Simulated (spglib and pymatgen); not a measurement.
Simulated powder pattern, Co Kα, λ = 1.79026 Å (kinematic, ideal powder, no thermal factors, no anomalous dispersion; the 14 strongest lines at most, above 1 %, up to 2θ = 90°):

| 2θ (°) | I/Imax (%) |
|---|---|
| 14.26 | 27 |
| 16.42 | 100 |
| 18.40 | 35 |
| 19.83 | 14 |
| 20.03 | 23 |
| 29.32 | 18 |
| 31.94 | 19 |
| 33.28 | 17 |
| 35.30 | 30 |
| 41.16 | 18 |
| 50.91 | 15 |
| 52.32 | 21 |
| 56.51 | 12 |
| 60.88 | 15 |

Task: To which candidate does the pattern belong?
A. K3Nb2Cu3S8, C2/c (No. 15), a = 23.8547 Å, b = 5.5736 Å, c = 14.5235 Å, α = γ = 90.00°, β = 120.33°
B. K7Nb(SO4)6, R-3, hexagonal axes (No. 148), a = b = 15.4534 Å, c = 9.4760 Å, α = β = 90.00°, γ = 120.00°
C. K3Ta2Cu3S8, C2/c (No. 15), a = 23.7096 Å, b = 5.5395 Å, c = 14.3896 Å, α = γ = 90.00°, β = 120.26°
D. K3Cu2(BiS2)5, Pnnm (No. 58), a = 14.2829 Å, b = 17.7883 Å, c = 4.0348 Å, α = β = γ = 90.00°

Result: A, K3Nb2Cu3S8, C2/c (No. 15), a = 23.8547 Å, b = 5.5736 Å, c = 14.5235 Å, α = γ = 90.00°, β = 120.33°

Other candidates: K3Cu2(BiS2)5, DFT-relaxed, Materials Project mp-556522; K3Ta2Cu3S8, DFT-relaxed, Materials Project mp-1197797; K7Nb(SO4)6, DFT-relaxed, Materials Project mp-17499.

The structure is the DFT-relaxed one (GGA, GGA+U or r2SCAN) of Materials Project entry mp-581419. Worked out with spglib and pymatgen to 0.01 Å.
